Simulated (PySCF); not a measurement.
Heteroatom series: benzo-fused heterole. All species are isolated molecules in the gas phase. Strings in code marks are SMILES.

Computed with PySCF 2.14.0 with PBE-D3(BJ)/def2-TZVP // PBE0-D3(BJ)/def2-SVP. Delta-SCF ions had no search for a lower state. 

| species | vertical ionisation energy (Delta-SCF) (eV) | adiabatic ionisation energy (no zero-point term) (eV) | HOMO–LUMO gap (eV) |
|---|---|---|---|
| E = O (`c1ccc2occc2c1`) | 8.17 | 8.03 | 4.00 |
| E = C (`C1=Cc2ccccc2C1`) | 7.95 | – | 3.80 |
| E = [SiH2] (`C1=Cc2ccccc2[SiH2]1`) | 8.20 | – | 3.42 |
| E = [BH] (`B1C=Cc2ccccc21`) | 8.19 | 8.05 | 2.11 |
| E = [AlH] (`c1cc[c]2[AlH][CH]=Cc2c1`) | 8.07 | 7.89 | 2.75 |
| E = S(=O)(=O) (`O=S1(=O)C=Cc2ccccc21`) | 8.80 | 8.68 | 3.30 |
